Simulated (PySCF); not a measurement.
Gas-phase reaction: 4 SnCl3 + 2 H → 3 SnCl4 + SnH2

Energies from PySCF, thermal terms from the rigid-rotor harmonic-oscillator model, ideal gas at 1 bar. † marks an energy on the PBE0/def2-TZVP geometry and frequencies; other levels use their own. MP2 and CCSD(T) freeze the core. Open shells (unrestricted): SnCl3 (multiplicity 2), H (multiplicity 2); the rest are closed-shell singlets. Sn: scalar-relativistic def2 core potential, no spin-orbit coupling. SnCl3, SnH2: computed as isolated molecules; such fragments, hydroxides, amides, oligomers or adducts are transient or little studied in the gas. MP2 isn't extrapolated to the basis-set limit. CCSD(T) isn't extrapolated to the basis-set limit.

| level | ΔH°(298 K), kJ |
|---|---|
| BLYP/def2-TZVP† | ? |
| CCSD(T)/def2-SVP† | -621 |
| HF/def2-TZVP† | ? |
| MP2/def2-SVP† | -598 |
| MP2/def2-TZVPP† | -624 |
| PBE/def2-SVP | -495 |
| PBE0/def2-TZVP | ? |
| r2SCAN/def2-TZVP† | ? |

**Question.** Fill in the missing entries.

**Answer.** 
- BLYP/def2-TZVP†, ΔH°(298 K), kJ: -486
- HF/def2-TZVP†, ΔH°(298 K), kJ: -432
- PBE0/def2-TZVP, ΔH°(298 K), kJ: -547
- r2SCAN/def2-TZVP†, ΔH°(298 K), kJ: -533
